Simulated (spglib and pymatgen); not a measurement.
NiTeSe: one structure

A powder of NiTeSe is trigonal.

Simulated powder pattern, Co Kα, λ = 1.79026 Å (kinematic, ideal powder, no thermal factors, no anomalous dispersion; the 18 strongest lines at most, above 1 %, up to 2θ = 90°):

```
2θ (°)  I/Imax (%)
------  ----------
19.99           16
32.27          5.9
38.25          100
40.63          7.7
52.81           32
57.54           31
61.55          4.5
71.22           17
72.35           16
72.81          8.9
81.89          9.2
87.95          3.2
```

Problem. Assign Miller indices and find the cell.

Solution. Centring P, a = 3.719 Å, b = 3.719 Å, c = 5.157 Å, α = 90.00°, β = 90.00°, γ = 120.00°. Lines: 19.99° (0001), 32.27° (1 0 -1 0), 38.25° (0 1 -1 1)+(1 0 -1 1), 40.63° (0002), 52.81° (0 1 -1 2)+(1 0 -1 2), 57.54° (1 1 -2 0), 61.55° (1 1 -2 1), 71.22° (2 0 -2 1)+(0 2 -2 1), 72.35° (1 0 -1 3)+(0 1 -1 3), 72.81° (1 1 -2 2), 81.89° (2 0 -2 2)+(0 2 -2 2), 87.95° (0004). The structure behind the pattern has space group P3m1 (No. 156); the lines alone need not fix it.

Coordinates from mp-1220035 of the Materials Project (computed, not measured). Analysis: spglib and pymatgen, 0.01 Å.
